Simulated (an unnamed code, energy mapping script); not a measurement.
# FeCl: J from the energies of magnetic orders

How strongly do the moments of FeCl couple under PBE+25 % on-site EXX? The plan is to run several orders and fit a Heisenberg model.

Calculated with the unnamed code; PBE with 25 % exact exchange on Fe d, ortho-atomic projectors; plane waves, collinear spin, no spin–orbit coupling.

This is a report of a sequence of runs, with most program output left out.

**1. The starting structure**

Symmetry: F-43m, No. 216, cubic system. Conventional cell: a = 5.646 Å, b = 5.646 Å, c = 5.646 Å, α = 90.00°, β = 90.00°, γ = 90.00°. Fe has 4 Cl at 2.44 Å nearest. Nearest to Cl lie 4 Fe at 2.44 Å. invented: CuI (F-43m) with Cl for I, Fe for Cu. Farther neighbours and most contacts between anions are not listed.

This cell was built for the study (invented: CuI (F-43m) with Cl for I, Fe for Cu), not taken from an experiment; the compound need not form in this structure.

The cell was relaxed beforehand in the unnamed code under PBE with U = 3.6 eV on Fe d, ortho-atomic projectors, from parallel moments.

Exact exchange inside the open shell alone is meant to stand in for a hybrid functional at about the cost of a +U run; the other states stay uncorrected.

**2. Order 1: parallel, cell A of 4 atoms**

The parallel order is the zero of energy for this cell and mesh.

input.yaml

```yaml
crystal:
  lattice:
    - [0.0, -2.823238347, -2.823238347]
    - [0.0, 2.823238347, -2.823238347]
    - [5.646476694, 0.0, 0.0]
  atoms:
    - { symbol: Fe, position: [0.0, 0.5, 0.75], spin: 4.0 }
    - { symbol: Fe, position: [0.5, 0.0, 0.25], spin: 4.0 }
    - { symbol: Cl, position: [0.5, 0.5, 0.5] }
    - { symbol: Cl, position: [0.0, 0.0, 0.0] }
magnetization:
  spin_polarized: true
kpoints:
  mp_grid: { grid: [6, 6, 4] }
hamiltonian:
  xc: pbe
  hubbard:
    sites: [{ species: Fe, l: d, exx: { coeff: 0.25 } }]
    projectors: ortho-atomic
scf:
  occupations: { method: fermi_dirac, width: 0.05 }
output:
  eigenvalues: true
```

Command:

```
> dft run input.yaml --threads 4 --pin off --max-ram 8192MiB --backend cpu --events-out ev --progress --plain --runs-dir out
```

Elapsed: 22 s, on 4 threads of Arm Neoverse V1, shared host; peak memory 0.73 GiB; 84 s of CPU time.

Spin moment in the sphere by atom:

```tsv
atom	spin moment in the sphere (μB)
Fe1	2.71
Fe2	2.71
Cl3	0.01
Cl4	0.01
```

The run ends ferromagnetic.

**3. Order 2: compensated +−, cell A of 4 atoms**

This order reverses 8 of the 12 neighbours at 3.99 Å and 0 of the 6 neighbours at 5.65 Å, counted for an average magnetic atom.

input.yaml: that of step 2 with these lines changed.

```diff
@@ -7,3 +7,3 @@
     - { symbol: Fe, position: [0.0, 0.5, 0.75], spin: 4.0 }
-    - { symbol: Fe, position: [0.5, 0.0, 0.25], spin: 4.0 }
+    - { symbol: Fe, position: [0.5, 0.0, 0.25], spin: -4.0 }
     - { symbol: Cl, position: [0.5, 0.5, 0.5] }
```

Wall time 27 s (4 threads); peak memory 1 GiB.

Spin moment in the sphere by atom:

```tsv
atom	spin moment in the sphere (μB)
Fe1	2.70
Fe2	-2.70
Cl3	0.00
Cl4	0.00
```

The run ends antiferromagnetic, 24.29 meV a magnetic atom below the parallel order of its cell (energies taken at zero occupation width, not the printed F).

**4. Order 3: parallel, cell B of 4 atoms**

The parallel order again, as the reference for this cell.

This run holds the same structure in another cell (c 5.646 → 6.915 Å, α 90.0 → 73.2°, β 90.0 → 73.2°, γ 90.0 → 60.0°).

input.yaml, the sections that differ from step 3:

```yaml
crystal:
  lattice:
    - [0.0, -2.823238347, -2.823238347]
    - [-2.823238347, 0.0, -2.823238347]
    - [2.823238347, 2.823238347, -5.646476694]
  atoms:
    - { symbol: Fe, position: [0.125, 0.125, 0.625], spin: 4.0 }
    - { symbol: Fe, position: [0.625, 0.625, 0.125], spin: 4.0 }
    - { symbol: Cl, position: [0.5, 0.5, 0.5] }
    - { symbol: Cl, position: [0.0, 0.0, 0.0] }
kpoints:
  mp_grid: { grid: [7, 7, 7] }
# magnetization, hamiltonian, scf, output: as in step 3
```

Elapsed: 27 s, on 4 threads; peak memory 0.88 GiB.

The run ends ferromagnetic. For each magnetic atom its energy differs from the parallel run of the first cell by 0.16 meV, an error that one common reference would have brought in.

**5. Run 4 (compensated +−; cell B, 4 atoms)**

This order reverses 6 of the 12 neighbours at 3.99 Å and 6 of the 6 neighbours at 5.65 Å, counted for an average magnetic atom.

input.yaml: that of step 4 with these lines changed.

```diff
@@ -7,3 +7,3 @@
     - { symbol: Fe, position: [0.125, 0.125, 0.625], spin: 4.0 }
-    - { symbol: Fe, position: [0.625, 0.625, 0.125], spin: 4.0 }
+    - { symbol: Fe, position: [0.625, 0.625, 0.125], spin: -4.0 }
     - { symbol: Cl, position: [0.5, 0.5, 0.5] }
```

The job ended after 34 s (4 threads; peak memory 1.1 GiB; 2.2 min of CPU time).

The run ends antiferromagnetic, 18.76 meV a magnetic atom below the parallel order of its cell (energies taken at zero occupation width, not the printed F).

**6. The fit**

Each energy difference is a sum of couplings weighted by the pairs that the order reverses. A few near shells are fitted to the differences by least squares. Energies are those extrapolated to zero occupation width, not the free energies F.

Energies from the parallel order of the same cell:

```tsv
order	atoms	energy (meV a magnetic atom)	moments (μB)	moments kept as typed	opposed neighbours at 3.99, 5.65 Å
parallel in cell A	4	0.00	2.71	yes	0, 0
compensated +− in cell A	4	-24.29	2.70	yes	8, 0
parallel in cell B	4	0.00	2.71	yes	0, 0
compensated +− in cell B	4	-18.76	2.71	yes	6, 6
```

Couplings from the energies, with E = −Σ J e·e over ordered pairs:

```tsv
pair	distance (Å)	neighbours	J (meV)
Fe–Fe	3.99	12	-1.52
Fe–Fe	5.65	6	-0.0452
```

These orders cannot tell some unfitted shells from fitted ones: the value at 3.99 Å holds J(3.99) + 2 J(6.92); other unfitted shells add to the values wholly or in part. No temperature is drawn.

**7. Comparison**

The first set of orders, under PBE+U (4.5 eV), took 2.3 min of CPU time summed over its finished orders (seed run apart), these 6.9 min.

```tsv
quantity	this set	first set
J at 3.99 Å, meV	-1.52	-1.50
J at 5.65 Å, meV	-0.0452	-0.0904
```

The coupling that led in the first set goes from -1.50 to -1.52 meV.

**8. Summary of results**

```
lowest order tried                                              : compensated +− in cell A
largest fitted value (a combination of shells), Fe–Fe at 3.99 Å : -1.52 meV
```

In words: Of the orders tried, FeCl prefers the order “compensated +− in cell A” under PBE+25 % on-site EXX, with 8 of 12 neighbours at 3.99 Å and 0 of 6 neighbours at 5.65 Å opposed. Orders that were not tried, spirals among them, may lie lower. The coupling at 3.99 Å is 1.0 times that of the first set, at 3.0 times the CPU time. The largest fitted value is -1.5 meV, at 3.99 Å. It is a combination of shells that these orders cannot split, so neither its size nor its sign can be laid on that pair alone. The orders also reverse pairs at 6.92 Å, which are not fitted, so the fitted values hold their part too. No fitted order reverses the pairs at 7.99 Å, so their coupling is unknown and is set to zero in the model. 2 energy differences fix 2 couplings with none to spare, so the fit tests nothing. In the fitted orders moments change by up to 0.42 % against the parallel run of the same cell, so their size stays put. Every order is gapless on its mesh at this level. In a metal exchange reaches farther, and a short model of fixed moments is less apt; where the compound is in fact an insulator, these couplings come from a wrongly metallic state. With a near shell that the orders cannot separate, no temperature is given.

[Logs and program files are shortened in this print: banners, set-up blocks, solver, clock and traceback lines can be left out without a mark of their own.]

[Logs are printed without paths, hosts, clocks, repeated set-up lines and the standing remarks that a program may print on its own settings, such as how far it seeks lower states.]

[Hosts, paths, dates, database ids (printed as entryN), source tags and the programs' standing remarks are cut or masked in the printed files.]

[Where a cell is said to come from a database of computed structures, the database is the Materials Project.]
